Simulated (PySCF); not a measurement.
Constitutional and geometric isomers with formula C2H6N2O. All species are isolated molecules in the gas phase. One relaxed conformer stands for each flexible species; it need not be the lowest. Strings in code marks are SMILES.

Quantity: electronic energy of isomers of C2H6N2O relative to `NCNC=O`, in eV.

A: `N/C=N/CO` (C–N–C–O torsion 116°, N–C–O–H torsion 46°)
B: `[H]/N=C(\O)NC` (C–N–C–O torsion -171°, N–C–O–H torsion -2°)
C: `[H]/N=C/OCN`
D: `NC/N=C\O`
E: `[H]/N=C(\N)OC`
F: `C/N=C(\N)O`

### Question
Order them by electronic energy of isomers of C2H6N2O relative to `NCNC=O` (lowest first) at the level r2SCAN-D4/def2-TZVP (PySCF).

### Answer
F (0.009 eV), B (0.097 eV), E (0.200 eV), D (0.50 eV), A (0.56 eV), C (0.72 eV)
